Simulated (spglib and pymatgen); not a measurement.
Space group Pnma (No. 62); a = 12.714 Å, b = 10.973 Å, c = 6.804 Å, α = 90.00°, β = 90.00°, γ = 90.00°

| atom | site | symmetry | x | y | z |
|---|---|---|---|---|---|
| Y | 4c | .m. | 0.0559 | 0.2500 | 0.6527 |
| Y | 8d | 1 | 0.1435 | 0.5028 | 0.1080 |
| In | 4c | .m. | 0.0026 | 0.2500 | 0.1203 |
| In | 4c | .m. | 0.2493 | 0.2500 | 0.3487 |
| In | 4c | .m. | 0.2123 | 0.7500 | 0.3740 |
| In | 8d | 1 | 0.4032 | 0.0446 | 0.1242 |

Primitive lattice vectors (Å):
```
12.7144   0.0000   0.0000
 0.0000  10.9728   0.0000
 0.0000   0.0000   6.8041
```

Question: Give the reciprocal lattice vectors (with 2π) and the volume of the Brillouin zone.

Answer: rows in 1/Å:
```
0.4942  0.0000  0.0000
0.0000  0.5726  0.0000
0.0000  0.0000  0.9234
```

Zone volume 0.2613 Å⁻³.

Question: Reduce the Γ-centred 2×2×4 Monkhorst–Pack mesh by symmetry and time reversal: how many points are left?

Answer: 12 of 16.

Coordinates from mp-1199503 of the Materials Project (computed, not measured). Analysis: spglib and pymatgen, 0.01 Å.
